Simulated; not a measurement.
**Unnamed-code run on Ta (Im-3m, 1 atom in the cell): self-consistent single point**

Method: PBE, PAW files (plane waves; the unnamed code).

The input file:

Input for the unnamed code:
```yaml
# Ta
crystal:
  lattice:
    - [-1.658250, 1.658250, 1.658250]
    - [1.658250, -1.658250, 1.658250]
    - [1.658250, 1.658250, -1.658250]
  atoms:
    - { symbol: Ta, position: [0.000000, 0.000000, 0.000000] }
basis:
  ecutwfc: 30.9 Ry
kpoints:
  mp_grid: { grid: [14, 14, 14] }
hamiltonian:
  xc: pbe
  pseudopotentials: { paw: { folder: ./paw }, kind: paw }
scf:
  occupations: { method: gaussian, width: 0.0073 Ry }
output:
  forces: true
  eigenvalues: true
  stress: true
```

Log, with long lists cut:

```
WARN dft: RAYON_NUM_THREADS=1 ignored (pool sized by the plan → 1); use --threads N
Pseudopotentials: kind: paw
Pseudopotential: Ta, paw, valence charge 13
Crystal: 1 atoms, lattice volume = 18.239 Å³
Basis set: ecut = 420.4159175005146 eV, 369 PW (Γ), exchange–correlation on 40×40×40 points (8 copies of the dense FFT grid, shifted against one another)
Bands: 11, of which v1, the nominal top of the filled ones, is band 7 counted from 1 (6 counted from 0)
Symmetry: 48 space group operations
Space group: Im-3m (ITA 229), of the structure as read, at distance tolerance 2.6e-5 Å
k-points: 104 of 2744
Initial density: superposition of atomic densities (chi_scale 0.1, normalization cell)
Initial wavefunctions: pseudopotential atomic-orbital guess
Eigensolver: davidson
Functional: x = pbe(κ = 0.804, μ = 0.2195149727645171), c = pbe(β = 0.06672455060314922)
SCF iter   1: F=—  HF=-9933.356673 eV  |F-HF|=—  |Δ(HF+E_count)|=         —  Δρ=4.12e-2  dr2=3.26e-1  ethr=3.10e-3  ⟨swp⟩=5.0  Hψ=5896  notcnv=0
all-band conjugate gradients solve this SCF's bands
preconditioner: auto → none
SCF iter   2: F=—  HF=-9933.243056 eV  |F-HF|=—  |Δ(HF+E_count)|=   1.14e-1  Δρ=1.55e-2  dr2=2.41e-2  ethr=2.51e-3  ⟨swp⟩=2.6  Hψ=2662  notcnv=0  defer=33
SCF iter   3: F=—  HF=-9933.241442 eV  |F-HF|=—  |Δ(HF+E_count)|=   1.61e-3  Δρ=4.62e-3  dr2=1.32e-3  ethr=1.86e-4  ⟨swp⟩=2.3  Hψ=1545  notcnv=0  defer=33
SCF iter   4: F=—  HF=-9933.241745 eV  |F-HF|=—  |Δ(HF+E_count)|=   3.03e-4  Δρ=1.91e-4  dr2=1.65e-6  ethr=1.02e-5  ⟨swp⟩=1.0  Hψ=1111  notcnv=0  defer=33
SCF iter   5: F=—  HF=-9933.241749 eV  |F-HF|=—  |Δ(HF+E_count)|=   4.25e-6  Δρ=2.46e-5  dr2=2.52e-8  ethr=7.69e-10  ⟨swp⟩=7.7  Hψ=5843  notcnv=0
SCF iter   6: F=-9933.241749 eV  HF=-9933.241749 eV  |F-HF|=2.07e-10  |Δ(HF+E_count)|=   4.30e-9  Δρ=2.82e-6  dr2=3.81e-10  ethr=1.94e-10  ⟨swp⟩=1.9  Hψ=3443  notcnv=0
SCF 1 converged in 6 iterations: F = -9933.241749 eV  dr2 = 3.81e-10
SCF converged after 6 iterations
Free energy (F): -9933.241749 eV
Harris-Foulkes:  -9933.241749 eV  (|F-HF|=2.07e-10)
Internal energy: -9933.237255 eV  (E = F + TS)
E sigma→0 (E₀):  -9933.239502 eV
Entropy (-TS):   -0.004494 eV (-4.494 meV/atom)
Fermi energy:    18.234365 eV
--- Per-component energies (eV) ---
  E_band       = -108.653838
  E_kinetic    = 393.024883
  E_local      = -554.513490  (includes V_loc(G=0)·N_el)
  E_nonlocal   = -11.013902
  E_hartree    = 200.173860
  E_xc         = -321.104674
  E_vxc        = -233.445041  (∫ρ·V_xc dr)
  E_paw        = -8304.628313  (= ΣΔE_a)
  E_vpaw       = -103.054172  (= ΣTr[D̂ρ^β])
  E_aug_tail   = 0.000091  (compensation charges beyond the density's cutoff)
  E_ewald      = -1335.175710
  E_smearing   = -0.004494  (= −TS)
  E_closure    = 0.000000  (closes the sum)
  Σ components = -9933.241749   (vs F -9933.241749, Δ=0.00e0)
--- Forces (eV/Å), atoms counted from 1 ---
  atom   1  Ta    -0.00000000     0.00000000    -0.00000000
  max |Σ_I F_I| component: 1.23e-31 eV/Å
--- Stress (GPa, compression-positive) ---
        0.462273       0.000000       0.000000
        0.000000       0.462273      -0.000000
       -0.000000       0.000000       0.462273
  P = ⅓ Tr σ = 0.4623 GPa (4.623 kbar)
  The stress holds the Pulay correction. Without it, at fixed plane waves, as pw.x and ABINIT print it: P = 0.4259 GPa
--- Band table (eV; the first three rows and the last of 104) ---
  k-point 0: bands = ["-48.8805", "-14.8212", "-14.8212", "-14.8212", "10.3745", "18.9736", "18.9736", "18.9736", "22.2064", "22.2064", "32.7728"]
  k-point 1: bands = ["-48.8751", "-14.8818", "-14.8400", "-14.8215", "10.5981", "18.8282", "18.9289", "19.1930", "21.9752", "22.2066", "32.9723"]
  k-point 2: bands = ["-48.8600", "-15.0490", "-14.8922", "-14.8223", "11.2311", "18.4482", "18.7219", "19.8401", "21.6015", "22.2270", "33.3984"]
  k-point 103: bands = ["-48.6892", "-15.6118", "-15.6118", "-15.6118", "14.5067", "14.5067", "24.9836", "24.9836", "24.9836", "26.7204", "26.7204"]
```

The run converged in 6 iterations.

The starting cell has typed, rounded lattice constants, without a prior relaxation at this level. Its lattice was rescaled by up to half a per cent. Spin-orbit coupling is off. Spin polarisation is off. The unnamed code's pressure includes its estimate of the finite-basis (Pulay) stress.
